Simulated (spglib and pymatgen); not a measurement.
LiNiAsO₄: one structure

```cif
data_As4Li4Ni4O16
_chemical_formula_sum 'Li4 Ni4 As4 O16'
_space_group_name_H-M_alt 'Pnma'
_space_group_IT_number 62
_space_group_name_Hall '-P 2ac 2n'
_cell_length_a 10.44696
_cell_length_b 5.98433
_cell_length_c 4.93003
_cell_angle_alpha 90.000
_cell_angle_beta 90.000
_cell_angle_gamma 90.000
loop_
_space_group_symop_operation_xyz
  'x, y, z'
  '-x, -y, -z'
  '-x+1/2, -y, z+1/2'
  'x+1/2, y, -z+1/2'
  'x+1/2, -y+1/2, -z+1/2'
  '-x+1/2, y+1/2, z+1/2'
  '-x, y+1/2, -z'
  'x, -y+1/2, z'
loop_
_atom_site_label
_atom_site_type_symbol
_atom_site_symmetry_multiplicity
_atom_site_Wyckoff_symbol
_atom_site_fract_x
_atom_site_fract_y
_atom_site_fract_z
_atom_site_occupancy
Li1 Li 4 a 0.00000 0.00000 0.00000 1
Ni1 Ni 4 c 0.22800 0.75000 0.49370 1
As1 As 4 c 0.09380 0.25000 0.43560 1
O1 O 4 c 0.09640 0.25000 0.78190 1
O2 O 4 c 0.44250 0.25000 0.20490 1
O3 O 8 d 0.16990 0.02790 0.27290 1
```

**Question.** With the formal charges Li +1, Ni +2, As +5, O -2, give the electrostatic site potentials and the Ewald energy per formula unit.

**Answer.** Ewald energy -268.43 eV per LiNiAsO4 (-25900 kJ/mol). Potentials: Li (4a) -15.44 V, Ni (4c) -25.42 V, As (4c) -51.64 V, O (4c at 0.096, 0.250, 0.782) 26.88 V, O (4c at 0.442, 0.250, 0.205) 26.93 V, O (8d) 26.19 V (zero of potential: the cell average). This is the point-charge term alone, without repulsion, polarisation or covalency.

The structure is the DFT-relaxed one (GGA, GGA+U or r2SCAN) of Materials Project entry mp-22243. Analysis: spglib and pymatgen, 0.01 Å.
